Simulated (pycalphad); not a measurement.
**Effect of Mg content in Mn-Mg**

Computed with pycalphad from the COST 507 light-alloy database (1999), at 1 atm. No gas phase is included, though pure Mg would boil below 1516 K. These are 1990s assessments: newer ones move some temperatures and phases. Amounts are mole fractions of atoms.

Task: One of these alloys has its liquidus at 1498 K, its solidus at 924 K, and holds CBCC_A12 0.98, HCP_A3 0.02 at 610 K. Which?
A) Mn-0.1729Mg (wt.%)
B) Mn-0.08415Mg (wt.%)
C) Mn-0.1285Mg (wt.%)
D) Mn-0.6962Mg (wt.%)

Result: D, Mn-0.6962Mg (wt.%). The others: Mn-0.08415Mg (wt.%), liquidus 1516, solidus 924; Mn-0.1285Mg (wt.%), liquidus 1515, solidus 924; Mn-0.1729Mg (wt.%), liquidus 1514, solidus 924

HCP_A3 is hcp; CBCC_A12 is α-Mn.
